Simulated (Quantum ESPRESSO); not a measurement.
Field gradients of Sr₂CaI₆ from a PBE PAW density (pw.x of a modified build of Quantum ESPRESSO, JTH datasets) with the all-electron reconstruction of Petrilli and co-workers, 20 Ha, k-mesh 3×3×3 through Γ:

```yaml
crystal:
  lattice:
    - [8.15116, 0.00000, 0.00000]
    - [-4.07558, 7.05911, 0.00000]
    - [0.00000, 0.00000, 7.18990]
  atoms:
    - { symbol: Sr, position: [0.33333, 0.66667, 0.50000] }
    - { symbol: Sr, position: [0.66667, 0.33333, 0.50000] }
    - { symbol: Ca, position: [0.00000, 0.00000, 0.00000] }
    - { symbol: I, position: [0.00000, 0.67105, 0.75784] }
    - { symbol: I, position: [0.00000, 0.32895, 0.24216] }
    - { symbol: I, position: [0.32895, 0.32895, 0.75784] }
    - { symbol: I, position: [0.67105, 0.67105, 0.24216] }
    - { symbol: I, position: [0.67105, 0.00000, 0.75784] }
    - { symbol: I, position: [0.32895, 0.00000, 0.24216] }
```
Geometry: a computed entry of the Materials Project; it was not checked against measured cells. It is Sr2CaI6 in P-31m; whether this form has been observed was not checked. Stability against distortions was not tested.

Vzz is the sum of three terms, each taken along its main axis: the smooth valence density, the ions (nucleus and frozen core) with the augmentation charges of all other spheres, and the all-electron minus smooth density in the atom's own sphere. The split hangs on the datasets.  Cores are frozen. Sr, I had no test against all-electron runs. Spin–orbit coupling is left out, a limit on I. Where η passes 0.9 the sign of Vzz means little.

```csv
site,smooth valence density,ions and other spheres,own sphere,Vzz (a.u.)
"Sr (atoms 1, 2)",0.037,-0.037,(withheld),(withheld)
```

Question: Fill in the missing entries.

Answer: 
- Sr (atoms 1, 2), own sphere: 0.026
- Sr (atoms 1, 2), Vzz (a.u.): 0.026
